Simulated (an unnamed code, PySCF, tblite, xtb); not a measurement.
Potential energy curve for SMILES CC. The C1–C5 bond (C1 also carries H, H, H; C5 carries H, H, H) is varied alone, starting from the PBE0/def2-TZVP optimised geometry.

- GFN1-xTB (xtb)
- RMP2/6-31G* = restricted MP2 (frozen core)/6-31G*, spherical d in PySCF
- GFN2-xTB, 300 K electronic temperature (tblite)
- MRCISD+Q = FIC MRCISD+Q on CASSCF(2,2)/cc-pVTZ, frozen core (unnamed code)

Energies relative to the lowest point of each curve near equilibrium, in kcal/mol; the last columns give the difference from MRCISD+Q:

```csv
R / Å,GFN1-xTB,RMP2/6-31G*,GFN2-xTB,MRCISD+Q,GFN1-xTB − MRCISD+Q,RMP2/6-31G* − MRCISD+Q,GFN2-xTB − MRCISD+Q
1.20,65.5,68.6,64.7,65.3,0.1,3.3,-0.6
1.31,22.5,24.2,22.1,23.2,-0.7,1.0,-1.0
1.35,13.6,14.9,13.3,14.3,-0.7,0.6,-1.0
1.41,5.1,5.8,4.9,5.6,-0.5,0.1,-0.7
1.46,1.4,1.7,1.2,1.7,-0.3,0.0,-0.5
1.52,0.0,0.0,0.0,0.0,0.0,0.0,0.0
1.55,0.3,0.2,0.4,0.1,0.2,0.1,0.3
1.58,1.2,1.0,1.4,0.8,0.4,0.2,0.6
1.65,5.0,4.5,5.5,4.0,1.0,0.5,1.4
1.74,12.5,11.7,13.4,10.6,1.9,1.1,2.9
1.88,27.4,25.9,29.2,23.6,3.8,2.3,5.6
2.06,48.5,46.1,51.5,41.7,6.8,4.4,9.7
2.29,74.4,70.7,78.4,63.3,11.1,7.4,15.2
2.50,94.3,90.1,98.9,79.2,15.0,10.9,19.7
2.74,111.5,108.1,116.8,92.6,18.9,15.4,24.1
3.05,126.0,124.7,131.8,103.1,22.9,21.5,28.7
3.37,134.4,134.8,140.4,108.5,25.9,26.3,32.0
3.67,138.4,138.5,144.4,110.7,27.7,27.8,33.7
4.09,140.4,135.8,146.2,112.0,28.5,23.9,34.3
4.57,140.8,124.5,146.5,112.3,28.5,12.1,34.1
5.39,140.9,96.1,146.5,112.5,28.4,-16.3,34.1
```

GFN1-xTB is furthest from MRCISD+Q at 4.09 (28.5 kcal/mol, above); its mean absolute difference over the points is 10.6 kcal/mol.

RMP2/6-31G* is furthest from MRCISD+Q at 3.67 (27.8 kcal/mol, above); its mean absolute difference over the points is 8.3 kcal/mol.

GFN2-xTB is furthest from MRCISD+Q at 4.09 (34.3 kcal/mol, above); its mean absolute difference over the points is 13.3 kcal/mol.

The restricted form behind RMP2/6-31G* keeps the bonding electrons paired and can't separate into open-shell fragments.
